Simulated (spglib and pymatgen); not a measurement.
**K₂Nb₄Fe₂O₁₃: one structure**

```
CELL_PARAMETERS angstrom
      8.19665    -1.98073     0.00000
      8.19665     1.98073     0.00000
     -1.71660     0.00000     9.48179
ATOMIC_POSITIONS crystal
  K  0.44880 0.44880 0.74930
  K  0.55120 0.55120 0.25070
  Nb 0.16390 0.16390 0.93610
  Nb 0.83610 0.83610 0.06390
  Nb 0.11910 0.11910 0.58470
  Nb 0.88090 0.88090 0.41530
  Fe 0.23690 0.23690 0.27500
  Fe 0.76310 0.76310 0.72500
  O  0.37550 0.37550 0.38650
  O  0.62450 0.62450 0.61350
  O  0.00000 0.00000 0.50000
  O  0.30010 0.30010 0.06170
  O  0.69990 0.69990 0.93830
  O  0.83630 0.83630 0.57750
  O  0.16370 0.16370 0.42250
  O  0.93200 0.93200 0.19690
  O  0.06800 0.06800 0.80310
  O  0.22290 0.22290 0.74300
  O  0.77710 0.77710 0.25700
  O  0.86930 0.86930 0.89020
  O  0.13070 0.13070 0.10980
```

Question: Compute the reciprocal basis b1, b2, b3 (a_i·b_j = 2π δ_ij).

Answer: rows in 1/Å:
```
 0.3833  -1.5861   0.0694
 0.3833   1.5861   0.0694
 0.0000   0.0000   0.6627
```

Zone volume 0.8057 Å⁻³.

Question: Reduce the Γ-centred 11×11×5 Monkhorst–Pack mesh by symmetry and time reversal: how many points are left?

Answer: 168 of 605.

Structure: Materials Project mp-17508, relaxed with DFT. By spglib and pymatgen, symprec 0.01 Å.
